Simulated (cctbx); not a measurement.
# A disordered crystal of nominal YbTmSe2S

Cell a = 3.9910 Å, b = 12.5480 Å, c = 9.5780 Å, α = 90.00°, β = 90.00°, γ = 90.00°; space group Cmcm (no. 63); nominal formula YbTmSe2S.

Simulated single-crystal data (cctbx): Cu Kα, λ = 1.54184 Å, to d = 0.8 Å, 70 % of the full sphere, strongest reflection 5000 counts, noise from counting, a 3 % proportional error and a noise floor of 8 counts (s.d.); no absorption, and some extinction, which the refinements don't model.

With every site full:

```text
Rint 0.047, 291 unique reflections to 0.80 A
cycle     R1     wR2    GooF  max shift (A)
   1  0.1156  0.2335   5.836   0.00129
   2  0.0485  0.1078   2.695   0.00003
final R1 0.0485 wR2 0.1078 GooF 2.695  parameters 18  data/parameter 16.2
atom        x        y        z      Ueq    occ   su(xyz)  su(Uiso or U11)
Yb1    0.00000  0.00000  0.00000   0.0113  1.000  0.00000  0.0009
Tm1    0.00000  0.25025  0.25000   0.0150  1.000  0.00016  0.0011
Se1    0.00000  0.35780  0.93357   0.0298  1.000  0.00033  0.0019
S2     0.50000  0.41929  0.25000  -0.0015  1.000  0.00048  0.0031  NPD
difference map: max 5.38 min -2.35 rms 0.73
Q1    0.0887  0.0761  0.7500    8    5.42  0.36 A from S2
Q2    0.2405  0.1718  0.2500    8    2.89  1.37 A from Tm1
Q3    0.0000  0.2287  0.0894    8    1.60  1.56 A from Tm1
Q4    0.1406  0.2672  0.2500    8    1.53  0.60 A from Tm1
Q5    0.0000  0.0235  0.0266    8    1.52  0.39 A from Yb1
Q6    0.0000  0.3314  0.7500    4    1.49  1.79 A from Se1
```

With the occupancies of the suspect sites free, each still typed as its main element:

```text
Rint 0.047, 291 unique reflections to 0.80 A
cycle     R1     wR2    GooF  max shift (A)
   1  0.1125  0.2296   5.759   0.00094
  20  0.0242  0.0449   1.127   0.00002
final R1 0.0242 wR2 0.0449 GooF 1.125  parameters 20  data/parameter 14.6
atom        x        y        z      Ueq    occ   su(xyz)  su(Uiso or U11)
Yb1    0.00000  0.00000  0.00000   0.0121  1.000  0.00000  0.0004
Tm1    0.00000  0.25020  0.25000   0.0161  1.000  0.00007  0.0005
Se1    0.00000  0.35782  0.93374   0.0225  0.875  0.00014  0.0009
S2     0.50000  0.41933  0.25000   0.0206  1.507  0.00020  0.0016
su of occupancy Se1: 0.007
su of occupancy S2: 0.021
difference map: max 2.46 min -1.94 rms 0.44
Q1    0.2301  0.1712  0.2500    8    2.51  1.35 A from Tm1
Q2    0.2608  0.1230  0.7500    8    1.80  1.17 A from S2
Q3    0.0000  0.2254  0.0929    8    1.43  1.54 A from Tm1
Q4    0.2549  0.1579  0.6874   16    1.42  1.53 A from S2
Q5    0.1133  0.0436  0.7500    8    1.42  0.65 A from S2
Q6    0.1081  0.4704  0.2500    8    1.38  1.69 A from S2
```

**Question.** What is the disorder?

X-rays count electrons. Se1 refines to 0.875(0.007), or 29.8 electrons; the site truly holds 0.8 Se and 0.2 S, 30.4 electrons, which is 0.894 of Se; S2 refines to 1.507(0.021), or 24.1 electrons; the site truly holds 0.6 S and 0.4 Se, 23.2 electrons, which is 1.450 of S. A value under 1 can't tell vacancies from a lighter guest, and one over 1 needs a heavier guest; chemistry or a second radiation must settle which. Occupancy correlates with U and the scale, and the two elements' form factors differ in shape, so the match is approximate.

Freeing them takes R1 from 0.0485 to 0.0242 and GooF from 2.69 to 1.12.

This is a model crystal, built by substitution and not relaxed, with assumed displacement parameters.

Measured cost of the runs behind these results (cctbx, YbTmSe2S), all on 1 thread of Arm Neoverse N1, shared host:

| run | wall time |
| --- | --- |
| refinement (altered settings) | 0.49 s |
| refinement | 1.2 s |

[Middle refinement cycles are left out of these outputs.]

[Logs are printed without paths, hosts, clocks, repeated set-up lines and the standing remarks that a program may print on its own settings, such as how far it seeks lower states.]
